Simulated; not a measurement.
Run on Li3N (P6/mmm, 4 atoms in the cell): relaxation of cell and atoms.

Method of the run: revPBE, default PAW files made with PBE (plane waves).

```xyz
4
Lattice="3.6097 0.0000 0.0000 -1.8049 3.1261 0.0000 0.0000 0.0000 3.8546" Properties=species:S:1:pos:R:3 pbc="T T T"
Li     0.0000     0.0000     1.9273
Li     0.0000     2.0841     0.0000
Li     1.8049     1.0420     0.0000
N      0.0000     0.0000     0.0000
```

Reference input (self-consistent single point, DFT, revPBE, plane waves, default PAW files made with PBE): basis.ecutwfc = 420 eV; kpoints.mp_grid.grid = 11 11 9; hamiltonian.xc = revpbe; hamiltonian.pseudopotentials = {kind: paw} (the program's default PAW files); scf.occupations.method = gaussian; scf.occupations.width = 0.01 eV. This run's input differs from it in these lines:

Input for the program:
```diff
@@ -12,3 +12,3 @@
 basis:
-  ecutwfc: 420.0 eV
+  ecutwfc: 590.0 eV
 kpoints:
@@ -20,2 +20,4 @@
   occupations: { method: gaussian, width: 0.01 eV }
+relax:
+  cell: {}
 output:
```

Log, with long lists cut:

```
   [... SCF lines of the steps left out ...]
relax step   1: F+E_penalty+E_count = -1002.23787384 eV  Δ(F+E_penalty+E_count) = +0.000e0 eV  max|allowed force component| = 2.220e-16 eV/Å  Δτ_max = 0.0000 Å  P = +2.731 GPa  Ω = 43.497 Å³  (6 SCF iters, dr2 threshold 1.00e-7 eV, accepted)
relax step   2: F+E_penalty+E_count = -1002.24915785 eV  Δ(F+E_penalty+E_count) = -1.128e-2 eV  max|allowed force component| = 2.220e-16 eV/Å  Δτ_max = 0.0000 Å  P = +1.649 GPa  Ω = 44.324 Å³  energy of the carried Pulay correction = -4.846e-5 eV  [...]
relax step   3: F+E_penalty+E_count = -1002.25650173 eV  Δ(F+E_penalty+E_count) = -7.344e-3 eV  max|allowed force component| = 3.331e-16 eV/Å  Δτ_max = 0.0000 Å  P = +0.107 GPa  Ω = 45.638 Å³  energy of the carried Pulay correction = -1.224e-4 eV  [...]
relax step   4: F+E_penalty+E_count = -1002.25653269 eV  Δ(F+E_penalty+E_count) = -3.096e-5 eV  max|allowed force component| = 2.591e-16 eV/Å  Δτ_max = 0.0000 Å  P = +0.005 GPa  Ω = 45.733 Å³  energy of the carried Pulay correction = -1.275e-4 eV  [...]
relax step   5: F+E_penalty+E_count = -1002.25665672 eV  Δ(F+E_penalty+E_count) = -1.240e-4 eV  max|allowed force component| = 2.220e-16 eV/Å  Δτ_max = 0.0000 Å  P = +0.004 GPa  Ω = 45.733 Å³  stress off target by 5.72e-3 GPa  SCF on the basis [...]
basis re-selected at this cell: Δ(F+E_penalty+E_count) = -1.240e-4 eV, ΔP = -0.001 GPa vs the last step
the relaxation is at rest under the 24 symmetry operations that the run kept from its start: a minimum is not shown …
Free energy (F): -1002.256657 eV
Internal energy: -1002.256657 eV  (E = F + TS)
E sigma→0 (E₀):  -1002.256657 eV
Fermi energy:    2.834420 eV
--- Forces (eV/Å), atoms counted from 1 ---
  atom   1  Li     0.00000000     0.00000000     0.00000000
   [... zero for the other atoms too ...]
--- Stress (GPa, compression-positive) ---
   [... lines left out ...]
  cell:  # Å, volume = 45.7327 Å³
   [... lines left out ...]
    - [-1.8388358104592428, 3.1849570504925024, 0.0]
    - [0.0, 0.0, 3.9043617391087677]
  atoms:
    - { symbol: Li, position: [-1.3651118370193525e-34, 1.3476688447672963e-35, 0.5] }
    - { symbol: Li, position: [0.33333333333333326, 0.6666666666666665, 0.0] }
    - { symbol: Li, position: [0.6666666666666665, 0.33333333333333326, 0.0] }
    - { symbol: N, position: [-1.339042929882845e-34, 1.090970017192573e-35, 0.0] }
```

The run converged.  The full log also holds: “iter 4 did not close the SCF: its close was put off for the readings that it lacked (scf_convergence_deferred on its scf_iter line)”. The full log also holds: “iter 4 did not close the SCF: its close was put off for the readings that it lacked (scf_convergence_deferred on its scf_iter line)”.

Summary of the result:
```
Property                                                                                                               Value
------------------------------------------------  --------------------------------------------------------------------------
Free energy E − TS (on the zero of these files)                                                                -1002.2567 eV
Top of the valence band (on the code's own zero)                                                                     2.35 eV
Gap on the k-point mesh                                                                                              0.98 eV
Pressure                                                                                                            0.00 GPa
Final cell                                        a = 3.678 Å, b = 3.678 Å, c = 3.904 Å, α = 90.00°, β = 90.00°, γ = 120.00°
Final volume per atom                                                                                               11.43 Å³
Relaxation steps                                                                                                           5
```

The starting cell comes from a database of computed structures (which also holds hypothetical and non-ambient phases and stackings), without a prior relaxation at this level. The relaxation keeps the symmetry of its start, so its end need not be a minimum. The program's pressure includes its estimate of the finite-basis (Pulay) stress.
